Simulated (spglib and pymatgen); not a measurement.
**DyCoGe structure problem**

Input:

```
DyCoGe
1.0
    6.96740     0.00000     0.00000
    0.00000     4.26429     0.00000
    0.00000     0.00000     7.03059
Dy Co Ge
4 4 4
Direct
  0.98244   0.25000   0.19285
  0.01756   0.75000   0.80715
  0.51756   0.75000   0.69285
  0.48244   0.25000   0.30715
  0.14712   0.25000   0.56209
  0.85288   0.75000   0.43791
  0.35288   0.75000   0.06209
  0.64712   0.25000   0.93791
  0.80002   0.25000   0.60839
  0.19998   0.75000   0.39161
  0.69998   0.75000   0.10839
  0.30002   0.25000   0.89161
```

Question: Reduce this cell to its standard setting and name the space group.

Answer: Orthorhombic, point group mmm, Pearson symbol oP12; the primitive cell holds 12 atoms. Sites, in one of the equivalent choices of origin:

Space group Pnma (No. 62); a = 6.9674 Å, b = 4.2643 Å, c = 7.0306 Å, α = 90.00°, β = 90.00°, γ = 90.00°

```tsv
atom	site	symmetry	x	y	z
Dy	4c	.m.	0.4824	0.2500	0.3072
Co	4c	.m.	0.1471	0.2500	0.5621
Ge	4c	.m.	0.2000	0.7500	0.3916
```

The structure is the DFT-relaxed one (GGA, GGA+U or r2SCAN) of Materials Project entry mp-1102863. (spglib and pymatgen; tolerance 0.01 Å.)
